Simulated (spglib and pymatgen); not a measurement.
**Ho₂SbO₂ structure problem**

Ho2SbO2: orthorhombic, a = 3.8472 Å, b = 13.3014 Å, c = 3.8336 Å, α = 90.00°, β = 90.00°, γ = 90.00°.

Question: Compute d for (122) and (212) and their interplanar angle.

Answer: d(122) = 1.661 Å, d(212) = 1.351 Å, angle between normals 20.1°; both lie in the zone [2 2 -3].

Question: Give the spacings of the planes (101) and (-1 1 1) and the angle between them.

Answer: d(101) = 2.716 Å, d(-1 1 1) = 2.661 Å, angle between normals 89.8°; both lie in the zone [-1 -2 1].

Question: Compute d for (110) and (103) and their interplanar angle.

Answer: d(110) = 3.696 Å, d(103) = 1.213 Å, angle between normals 72.4°; both lie in the zone [3 -3 -1].

Coordinates from mp-1223926 of the Materials Project (computed, not measured). Worked out with spglib and pymatgen to 0.01 Å.
